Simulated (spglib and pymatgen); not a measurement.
```yaml
crystal:
  lattice:
    - [0.00000, 2.90011, 2.90011]
    - [2.90011, 0.00000, 2.90011]
    - [2.90011, 2.90011, 0.00000]
  atoms:
    - { symbol: Yb, position: [0.50000, 0.50000, 0.50000] }
    - { symbol: P, position: [0.00000, 0.00000, 0.00000] }
```

### Question
Compute the reciprocal basis b1, b2, b3 (a_i·b_j = 2π δ_ij).

### Answer
rows in 1/Å:
```
-1.0833   1.0833   1.0833
 1.0833  -1.0833   1.0833
 1.0833   1.0833  -1.0833
```

Zone volume 5.085 Å⁻³.

### Question
Reduce the Γ-centred 13×13×13 Monkhorst–Pack mesh by symmetry and time reversal: how many points are left?

### Answer
84 of 2197.

Structure: Materials Project mp-2390, relaxed with DFT. (spglib and pymatgen; tolerance 0.01 Å.)
